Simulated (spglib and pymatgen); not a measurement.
```cif
data_As2CuO8Zn2
_chemical_formula_sum 'Zn2 Cu1 As2 O8'
_space_group_name_H-M_alt 'P-1'
_space_group_IT_number 2
_space_group_name_Hall '-P 1'
_cell_length_a 5.15778
_cell_length_b 5.41754
_cell_length_c 6.85696
_cell_angle_alpha 69.893
_cell_angle_beta 87.296
_cell_angle_gamma 67.694
loop_
_space_group_symop_operation_xyz
  'x, y, z'
  '-x, -y, -z'
loop_
_atom_site_label
_atom_site_type_symbol
_atom_site_symmetry_multiplicity
_atom_site_Wyckoff_symbol
_atom_site_fract_x
_atom_site_fract_y
_atom_site_fract_z
_atom_site_occupancy
Zn1 Zn 2 i 0.22709 0.25597 0.18897 1
Cu1 Cu 1 h 0.50000 0.50000 0.50000 1
As1 As 2 i 0.13626 0.14803 0.72364 1
O1 O 2 i 0.26692 0.29710 0.49249 1
O2 O 2 i 0.62795 0.18893 0.15137 1
O3 O 2 i 0.08761 0.35346 0.87748 1
O4 O 2 i 0.18197 0.86982 0.33450 1
```

### Question
How many optical modes are there at Γ, of which symmetry, and which show in IR and Raman spectra?

### Answer
Point group -1, 13 atoms in the primitive cell, 39 modes. Γ = 18Ag + 21Au. Acoustic: 3Au. IR active: 18Au. Raman active: 18Ag. Silent: none. (Labels as in phonopy's character tables, standard setting.)

### Question
State what symmetry allows for the dielectric, piezoelectric and elastic tensors.

### Answer
```
Item                                                                                                                                                 Value
------------------------  --------------------------------------------------------------------------------------------------------------------------------
Point group                                                                                                                                             -1
Centre of inversion                                                                                                                                    yes
Chiral (Sohncke) group                                                                                                                                  no
Spontaneous polarisation                                                                                                                         forbidden
Dielectric tensor                                                                                     6 independent; non-zero ε11, ε22, ε33, ε23, ε13, ε12
Piezoelectric tensor                                                                                                                              all zero
Elastic tensor            21 independent; non-zero C11, C12, C13, C14, C15, C16, C22, C23, C24, C25, C26, C33, C34, C35, C36, C44, C45, C46, C55, C56, C66
```

(Cartesian frame: a along x, b in the xy plane; Voigt indices.)

The structure is the DFT-relaxed one (GGA, GGA+U or r2SCAN) of Materials Project entry mp-6278. By spglib and pymatgen, symprec 0.01 Å.
